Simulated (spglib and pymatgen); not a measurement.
Space group I4/mmm (No. 139); a = b = 4.061 Å, c = 13.060 Å, α = β = γ = 90.00°

| atom | site | symmetry | x | y | z |
|---|---|---|---|---|---|
| Ba | 2a | 4/mmm | 0.0000 | 0.0000 | 0.0000 |
| As | 4e | 4mm | 0.0000 | 0.0000 | 0.3548 |
| Rh | 4d | -4m2 | 0.0000 | 0.5000 | 0.2500 |

Expand the sites to the full conventional cell.

10 atoms, in fractional coordinates:

```json
[
 {"atom": "Ba", "x": "0.0000", "y": "0.0000", "z": "0.0000"},
 {"atom": "Ba", "x": "0.5000", "y": "0.5000", "z": "0.5000"},
 {"atom": "As", "x": "0.0000", "y": "0.0000", "z": "0.3548"},
 {"atom": "As", "x": "0.0000", "y": "0.0000", "z": "0.6452"},
 {"atom": "As", "x": "0.5000", "y": "0.5000", "z": "0.1452"},
 {"atom": "As", "x": "0.5000", "y": "0.5000", "z": "0.8548"},
 {"atom": "Rh", "x": "0.0000", "y": "0.5000", "z": "0.2500"},
 {"atom": "Rh", "x": "0.0000", "y": "0.5000", "z": "0.7500"},
 {"atom": "Rh", "x": "0.5000", "y": "0.0000", "z": "0.2500"},
 {"atom": "Rh", "x": "0.5000", "y": "0.0000", "z": "0.7500"}
]
```

Coordinates from mp-568113 of the Materials Project (computed, not measured). By spglib and pymatgen, symprec 0.01 Å.
